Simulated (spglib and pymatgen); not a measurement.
```cif
data_Eu3Ni18S24
_chemical_formula_sum 'Eu3 Ni18 S24'
_space_group_name_H-M_alt 'R-3 :H'
_space_group_IT_number 148
_space_group_name_Hall '-R 3'
_cell_length_a 8.77130
_cell_length_b 8.77130
_cell_length_c 10.87829
_cell_angle_alpha 90.000
_cell_angle_beta 90.000
_cell_angle_gamma 120.000
loop_
_atom_site_label
_atom_site_type_symbol
_atom_site_symmetry_multiplicity
_atom_site_Wyckoff_symbol
_atom_site_fract_x
_atom_site_fract_y
_atom_site_fract_z
_atom_site_occupancy
Eu1 Eu 3 a 0.00000 0.00000 0.00000 1
Ni1 Ni 18 f 0.17928 0.19692 0.38947 1
S1 S 18 f 0.06069 0.35733 0.08661 1
S2 S 6 c 0.00000 0.00000 0.25553 1
```

Problem. State what symmetry allows for the dielectric, piezoelectric and elastic tensors.

Solution. 
- Point group = -3
- Centre of inversion = yes
- Chiral (Sohncke) group = no
- Spontaneous polarisation = forbidden
- Dielectric tensor = 2 independent; non-zero ε11, ε22, ε33
- Piezoelectric tensor = all zero
- Elastic tensor = 7 independent; non-zero C11, C12, C13, C14, C15, C22, C23, C24, C25, C33, C44, C46, C55, C56, C66

(Cartesian frame: a along x, b in the xy plane; Voigt indices.)

The structure is the DFT-relaxed one (GGA, GGA+U or r2SCAN) of Materials Project entry mp-695771. (spglib and pymatgen; tolerance 0.01 Å.)
